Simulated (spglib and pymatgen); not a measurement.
Here is the system:

```cif
data_N4S12Sm12
_chemical_formula_sum 'Sm12 S12 N4'
_space_group_name_H-M_alt 'P 1'
_space_group_IT_number 1
_cell_length_a 12.17628
_cell_length_b 3.94812
_cell_length_c 13.02506
_cell_angle_alpha 90.000
_cell_angle_beta 90.000
_cell_angle_gamma 90.000
loop_
_space_group_symop_operation_xyz
  'x, y, z'
loop_
_atom_site_label
_atom_site_type_symbol
_atom_site_fract_x
_atom_site_fract_y
_atom_site_fract_z
_atom_site_occupancy
Sm1 Sm 0.04533 0.25000 0.14654 1
Sm2 Sm 0.95467 0.75000 0.85346 1
Sm3 Sm 0.45467 0.75000 0.64654 1
Sm4 Sm 0.54533 0.25000 0.35346 1
Sm5 Sm 0.21547 0.25000 0.86317 1
Sm6 Sm 0.78453 0.75000 0.13683 1
Sm7 Sm 0.28453 0.75000 0.36317 1
Sm8 Sm 0.71547 0.25000 0.63683 1
Sm9 Sm 0.57329 0.25000 0.86997 1
Sm10 Sm 0.42671 0.75000 0.13003 1
Sm11 Sm 0.92671 0.75000 0.36997 1
Sm12 Sm 0.07329 0.25000 0.63003 1
S1 S 0.22607 0.75000 0.69334 1
S2 S 0.77393 0.25000 0.30666 1
S3 S 0.27393 0.25000 0.19334 1
S4 S 0.72607 0.75000 0.80666 1
S5 S 0.41149 0.75000 0.89505 1
S6 S 0.58851 0.25000 0.10495 1
S7 S 0.08851 0.25000 0.39505 1
S8 S 0.91149 0.75000 0.60495 1
S9 S 0.36536 0.25000 0.49282 1
S10 S 0.63464 0.75000 0.50718 1
S11 S 0.13464 0.75000 0.99282 1
S12 S 0.86536 0.25000 0.00718 1
N1 N 0.45993 0.75000 0.29817 1
N2 N 0.54007 0.25000 0.70183 1
N3 N 0.04007 0.25000 0.79817 1
N4 N 0.95993 0.75000 0.20183 1
```

Problem. Find the space group, the conventional cell and the occupied Wyckoff positions.

Solution. Orthorhombic, point group mmm, Pearson symbol oP28; the primitive cell holds 28 atoms. Sites, in one of the equivalent choices of origin:

Space group Pnma (No. 62); a = 12.176 Å, b = 3.948 Å, c = 13.025 Å, α = β = γ = 90.00°

| atom | site | symmetry | x | y | z |
|---|---|---|---|---|---|
| Sm | 4c | .m. | 0.0453 | 0.2500 | 0.1465 |
| Sm | 4c | .m. | 0.2155 | 0.2500 | 0.8632 |
| Sm | 4c | .m. | 0.0733 | 0.2500 | 0.6300 |
| S | 4c | .m. | 0.2739 | 0.2500 | 0.1933 |
| S | 4c | .m. | 0.0885 | 0.2500 | 0.3950 |
| S | 4c | .m. | 0.3654 | 0.2500 | 0.4928 |
| N | 4c | .m. | 0.0401 | 0.2500 | 0.7982 |

The structure is the DFT-relaxed one (GGA, GGA+U or r2SCAN) of Materials Project entry mp-4038. Worked out with spglib and pymatgen to 0.01 Å.
